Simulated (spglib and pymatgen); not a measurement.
## LuBi: a form to analyse

This cell was written in a non-standard basis with a shifted origin.

```cif
data_BiLu
_chemical_formula_sum 'Bi1 Lu1'
_space_group_name_H-M_alt 'P 1'
_space_group_IT_number 1
_cell_length_a 4.38683
_cell_length_b 4.38683
_cell_length_c 4.38683
_cell_angle_alpha 120.000
_cell_angle_beta 60.000
_cell_angle_gamma 90.000
loop_
_space_group_symop_operation_xyz
  'x, y, z'
loop_
_atom_site_label
_atom_site_type_symbol
_atom_site_fract_x
_atom_site_fract_y
_atom_site_fract_z
_atom_site_occupancy
Bi1 Bi 0.73668 0.62133 0.59233 1
Lu1 Lu 0.23668 0.12133 0.59233 1
```

What is the symmetry of this crystal? Give space group, standard cell and sites.

Cubic, point group m-3m, Pearson symbol cF8, rock salt structure; the primitive cell holds 2 atoms. Sites, in one of the equivalent choices of origin:

Space group Fm-3m (No. 225); a = b = c = 6.204 Å, α = β = γ = 90.00°

| atom | site | symmetry | x | y | z |
|---|---|---|---|---|---|
| Lu | 4b | m-3m | 0.5000 | 0.5000 | 0.5000 |
| Bi | 4a | m-3m | 0.0000 | 0.0000 | 0.0000 |

Coordinates from mp-568059 of the Materials Project (computed, not measured). (spglib and pymatgen; tolerance 0.01 Å.)
